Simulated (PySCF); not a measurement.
Gas-phase reaction: CHF2 + 2 CH2F2 ⇌ 3 F2 + C3H5 (allyl)

Energies from PySCF (xtb for GFN2), thermal terms from the rigid-rotor harmonic-oscillator model, ideal gas at 1 bar. † marks an energy on the PBE0/def2-TZVP geometry and frequencies; other levels use their own. 6-31G* has spherical d functions here. Open shells (unrestricted): CHF2 (multiplicity 2), C3H5 (allyl) (multiplicity 2); the rest are closed-shell singlets. GFN2 has no spin-polarisation term. B3LYP is the form with VWN-RPA correlation. CHF2: computed as isolated molecules; such fragments, hydroxides, amides, oligomers or adducts are transient or little studied in the gas.

GFN2-xTB gives ΔH°(298 K) = 1109 kJ.

### Question
What do B3LYP/def2-TZVP†, ωB97X-V/def2-TZVP†, B3LYP/6-31G* give?

### Answer
B3LYP/def2-TZVP†: 1311 kJ; ωB97X-V/def2-TZVP†: 1343 kJ; B3LYP/6-31G*: 1286 kJ. For scale, ΔH°(298 K) is 1109 kJ at this level, 1334 kJ at ωB97M-V/def2-TZVP†, and runs from 1109 to 1479 kJ over the 20 levels computed († marks an energy on the PBE0/def2-TZVP geometry).
